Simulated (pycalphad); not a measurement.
CALPHAD calculation (pycalphad, COST 507 light-alloy database (1999)), 1 atm. The data set is of 1999 and partly superseded. Kinetics are ignored, which matters at the lower temperatures.

**Question.** How does the equilibrium phase assembly of Mg-0.24Li-2.66Al (at.%) change on cooling from 1050 K to 350 K?

**Answer.** 
```json
[
 {"T (K)": "907.4", "phases above": "liquid", "phases below": "hcp + liquid"},
 {"T (K)": "868.9", "phases above": "hcp + liquid", "phases below": "hcp"},
 {"T (K)": "466.8", "phases above": "hcp", "phases below": "ALMG_GAMMA + hcp"},
 {"T (K)": "427.7", "phases above": "ALMG_GAMMA + hcp", "phases below": "ALLI + ALMG_GAMMA + hcp"}
]
```
Changes were sought between steps of 25 K, so a narrower field can be missed.

Database names, with the compositions (at.%) that they take in these runs: ALMG_GAMMA: Mg 59 Al 41; ALLI: Al 51 Li 49.
